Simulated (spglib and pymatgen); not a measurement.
Simulated powder pattern, Fe Kα, λ = 1.93735 Å (kinematic, ideal powder, no thermal factors, no anomalous dispersion; the 14 strongest lines at most, above 1 %, up to 2θ = 90°):

```json
[
 {"2θ (°)": "27.13", "I/Imax (%)": "27"},
 {"2θ (°)": "28.42", "I/Imax (%)": "13"},
 {"2θ (°)": "35.51", "I/Imax (%)": "100"},
 {"2θ (°)": "37.16", "I/Imax (%)": "67"},
 {"2θ (°)": "38.14", "I/Imax (%)": "40"},
 {"2θ (°)": "45.25", "I/Imax (%)": "75"},
 {"2θ (°)": "48.74", "I/Imax (%)": "68"},
 {"2θ (°)": "51.10", "I/Imax (%)": "64"},
 {"2θ (°)": "58.80", "I/Imax (%)": "14"},
 {"2θ (°)": "64.85", "I/Imax (%)": "28"},
 {"2θ (°)": "73.29", "I/Imax (%)": "43"},
 {"2θ (°)": "75.17", "I/Imax (%)": "21"},
 {"2θ (°)": "77.32", "I/Imax (%)": "28"},
 {"2θ (°)": "85.99", "I/Imax (%)": "19"}
]
```

**Question.** To which candidate does the pattern belong?
A) NdTeCl, P4/nmm, origin choice 1 (No. 129), a = b = 4.4808 Å, c = 8.2128 Å, α = β = γ = 90.00°
B) Tl2TeCl6, Fm-3m (No. 225), a = b = c = 10.1335 Å, α = β = γ = 90.00°
C) CeTeCl, P4/nmm, origin choice 1 (No. 129), a = b = 4.4920 Å, c = 8.2611 Å, α = β = γ = 90.00°
D) Ce2C2Cl, C2/c (No. 15), a = 14.6374 Å, b = 4.1362 Å, c = 6.6001 Å, α = γ = 90.00°, β = 101.02°

**Answer.** C, CeTeCl, P4/nmm, origin choice 1 (No. 129), a = b = 4.4920 Å, c = 8.2611 Å, α = β = γ = 90.00°

Other candidates: Ce2C2Cl, DFT-relaxed, Materials Project mp-1078814; NdTeCl, DFT-relaxed, Materials Project mp-1018818; Tl2TeCl6, DFT-relaxed, Materials Project mp-27833.

Structure: Materials Project mp-1018667, relaxed with DFT. By spglib and pymatgen, symprec 0.01 Å.
